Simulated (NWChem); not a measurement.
```
             SMILES     formula       geometry optimised at
-  ----------------  ----------  --------------------------
A    O[Si@@H]1C=NC1    C2H5NOSi  B3LYP/6-31G* (spherical d)
B  O1[Si](F)(OC1)Cl  CH2ClFO2Si  B3LYP/6-31G* (spherical d)
C     C1=NCO[SiH2]1    C2H5NOSi  B3LYP/6-31G* (spherical d)
D       C[SiH2]OC#N    C2H5NOSi  B3LYP/6-31G* (spherical d)
```

**Question.** Rank by dipole moment, lowest first, as NWChem gives it at LDA (Slater exchange, VWN5)/def2-SVP. Flexible species stand in one conformer each, which need not be the lowest.

**Answer.** C (0.66 D), B (1.23 D), A (1.61 D), D (4.81 D)
